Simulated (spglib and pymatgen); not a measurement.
```cif
data_Co4Se4Tl2
_chemical_formula_sum 'Tl2 Co4 Se4'
_space_group_name_H-M_alt 'I4/mmm'
_space_group_IT_number 139
_space_group_name_Hall '-I 4 2'
_cell_length_a 3.86462
_cell_length_b 3.86462
_cell_length_c 13.62102
_cell_angle_alpha 90.000
_cell_angle_beta 90.000
_cell_angle_gamma 90.000
loop_
_atom_site_label
_atom_site_type_symbol
_atom_site_symmetry_multiplicity
_atom_site_Wyckoff_symbol
_atom_site_fract_x
_atom_site_fract_y
_atom_site_fract_z
_atom_site_occupancy
Tl1 Tl 2 a 0.00000 0.00000 0.00000 1
Co1 Co 4 d 0.00000 0.50000 0.25000 1
Se1 Se 4 e 0.00000 0.00000 0.34709 1
```

Task: Compute the powder pattern for Cu Kα radiation (λ = 1.54184 Å).

Result: Simulated powder pattern, Cu Kα, λ = 1.54184 Å (kinematic, ideal powder, no thermal factors, no anomalous dispersion; the 30 strongest lines at most, above 1 %, up to 2θ = 90°):

```json
[
 {"2θ (°)": "23.93", "d (Å)": "3.718", "I/Imax (%)": "17", "hkl": "(101)"},
 {"2θ (°)": "26.17", "d (Å)": "3.405", "I/Imax (%)": "12", "hkl": "(004)"},
 {"2θ (°)": "30.37", "d (Å)": "2.943", "I/Imax (%)": "100", "hkl": "(103)"},
 {"2θ (°)": "32.77", "d (Å)": "2.733", "I/Imax (%)": "18", "hkl": "(110)"},
 {"2θ (°)": "35.39", "d (Å)": "2.536", "I/Imax (%)": "39", "hkl": "(112)"},
 {"2θ (°)": "39.70", "d (Å)": "2.270", "I/Imax (%)": "4.5", "hkl": "(006)"},
 {"2θ (°)": "40.51", "d (Å)": "2.227", "I/Imax (%)": "13", "hkl": "(105)"},
 {"2θ (°)": "47.03", "d (Å)": "1.932", "I/Imax (%)": "28", "hkl": "(200)"},
 {"2θ (°)": "52.40", "d (Å)": "1.746", "I/Imax (%)": "37", "hkl": "(116)"},
 {"2θ (°)": "53.44", "d (Å)": "1.715", "I/Imax (%)": "4.3", "hkl": "(211)"},
 {"2θ (°)": "53.84", "d (Å)": "1.703", "I/Imax (%)": "4.9", "hkl": "(008)"},
 {"2θ (°)": "54.61", "d (Å)": "1.681", "I/Imax (%)": "6.4", "hkl": "(204)"},
 {"2θ (°)": "57.02", "d (Å)": "1.615", "I/Imax (%)": "34", "hkl": "(213)"},
 {"2θ (°)": "63.19", "d (Å)": "1.471", "I/Imax (%)": "5.0", "hkl": "(206)"},
 {"2θ (°)": "63.77", "d (Å)": "1.459", "I/Imax (%)": "7.0", "hkl": "(215)"},
 {"2θ (°)": "64.48", "d (Å)": "1.445", "I/Imax (%)": "1.2", "hkl": "(118)"},
 {"2θ (°)": "66.33", "d (Å)": "1.409", "I/Imax (%)": "8.6", "hkl": "(109)"},
 {"2θ (°)": "68.70", "d (Å)": "1.366", "I/Imax (%)": "8.8", "hkl": "(220)"},
 {"2θ (°)": "74.24", "d (Å)": "1.277", "I/Imax (%)": "7.4", "hkl": "(208)"},
 {"2θ (°)": "74.88", "d (Å)": "1.268", "I/Imax (%)": "2.4", "hkl": "(224)"},
 {"2θ (°)": "76.93", "d (Å)": "1.239", "I/Imax (%)": "7.2", "hkl": "(303)"},
 {"2θ (°)": "78.22", "d (Å)": "1.222", "I/Imax (%)": "3.4", "hkl": "(310)"},
 {"2θ (°)": "78.45", "d (Å)": "1.219", "I/Imax (%)": "1.5", "hkl": "(1 1 10)"},
 {"2θ (°)": "79.72", "d (Å)": "1.203", "I/Imax (%)": "7.2", "hkl": "(312)"},
 {"2θ (°)": "81.65", "d (Å)": "1.179", "I/Imax (%)": "3.6", "hkl": "(1 0 11)"},
 {"2θ (°)": "82.38", "d (Å)": "1.171", "I/Imax (%)": "2.6", "hkl": "(226)"},
 {"2θ (°)": "82.90", "d (Å)": "1.165", "I/Imax (%)": "1.8", "hkl": "(305)"},
 {"2θ (°)": "85.23", "d (Å)": "1.139", "I/Imax (%)": "8.9", "hkl": "(219)"},
 {"2θ (°)": "85.56", "d (Å)": "1.135", "I/Imax (%)": "1.7", "hkl": "(0 0 12)"}
]
```

Structure: Materials Project mp-4475, relaxed with DFT. Worked out with spglib and pymatgen to 0.01 Å.
